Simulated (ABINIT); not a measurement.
ABINIT 10.0.3, DFT, PBE, plane waves, JTH v2.0 PBE PAW: Ta2C, atoms displaced (from the phase in space group 164, mp-7088), 3 atoms. Basis and mesh were picked for this test and aren't claimed converged.

- cell = 3.11, 3.11, 4.94 Å; 90, 90, 120°
- distance to the nearest atom = 2.10 to 2.11 Å
- task = scf
- ecut = 15 Ha
- pawecutdg = 30 Ha
- nband = 24
- k mesh (ngkpt) = 8×8×4
- shiftk = 0×0×0
- nstep = 100
- tolvrs = 1e-09
- occopt = 7
- tsmear = 0.002 Ha
- prtwf = 0
- prtden = 0
- paral_kgb = 1
- ranks over k-points and spins (np_spkpt) = 2
- ranks over bands (npband) = 1
- ranks over FFT planes (npfft) = 1
- bands a rank in one block (bandpp) = 24
- wfoptalg = 114
- nline = 4 (default)
- kptopt = 1 (default)
- k-points after symmetry = 132
- bands = 24
- symmetry operations = 1

Settings of this run: diemac = 12, iscf = 17, diemix = 0.2, npulayit = 7, dielng = 1.07748, iprcel = 0; 2 ranks.

| iteration | deltaE (Ha) | residm | nres2 |
|---|---|---|---|
| 1 | -1.238E+02 | 3.285E-04 | 1.391E+01 |
| 2 | 6.037E-02 | 1.215E-06 | 4.830E+00 |
| 3 | 3.021E-02 | 1.922E-05 | 5.379E-01 |
| 4 | 1.344E-03 | 4.259E-06 | 5.421E-02 |
| 5 | -3.102E-05 | 1.535E-06 | 6.615E-03 |
| 6 | 3.237E-05 | 2.225E-07 | 1.029E-03 |
| 7 | 5.968E-06 | 2.270E-08 | 5.548E-05 |
| 8 | -7.762E-08 | 1.898E-09 | 1.442E-05 |
| 9 | -2.098E-07 | 1.835E-11 | 4.766E-06 |
| 10 | -1.372E-07 | 5.057E-12 | 2.877E-06 |
| 11 | -8.951E-08 | 5.717E-12 | 1.773E-06 |
| 12 | -5.553E-08 | 5.172E-14 | 1.131E-06 |
| 13 | -3.587E-08 | 1.041E-13 | 7.267E-07 |
| 14 | -2.330E-08 | 1.030E-14 | 4.630E-07 |
| 15 | -1.488E-08 | 2.770E-15 | 2.959E-07 |
| 16 | -9.433E-09 | 1.074E-16 | 1.894E-07 |
| 17 | -6.016E-09 | 4.983E-16 | 1.212E-07 |
| 18 | -3.883E-09 | 1.662E-15 | 7.759E-08 |
| 19 | -2.480E-09 | 2.047E-17 | 4.968E-08 |
| 20 | -1.656E-09 | 2.436E-16 | 3.178E-08 |
| 21 | -1.034E-09 | 1.795E-16 | 2.035E-08 |
| 22 | -6.623E-10 | 4.250E-17 | 1.302E-08 |
| 23 | -4.278E-10 | 1.157E-16 | 8.342E-09 |
| 24 | -2.626E-10 | 1.898E-18 | 5.347E-09 |
| 25 | -1.575E-10 | 3.912E-17 | 3.426E-09 |
| 26 | -7.908E-11 | 1.891E-16 | 2.191E-09 |
| 27 | -6.659E-11 | 3.450E-17 | 1.404E-09 |
| 28 | -4.292E-11 | 2.414E-16 | 8.972E-10 |

It converged after 28 SCF iterations.

### Question
The cycle is slow. Which setting should be changed?

### Answer
Several could match; the one computed here: diemix = 0.7 (default) (9 SCF iterations), all else kept. The other changes of this size gave: diemix = 0.4 (13). The first change moves the result by: energy under 0.001 meV/atom, forces (largest component) 0.0060 meV/Å, pressure under 0.001 GPa. Counts are of single runs.
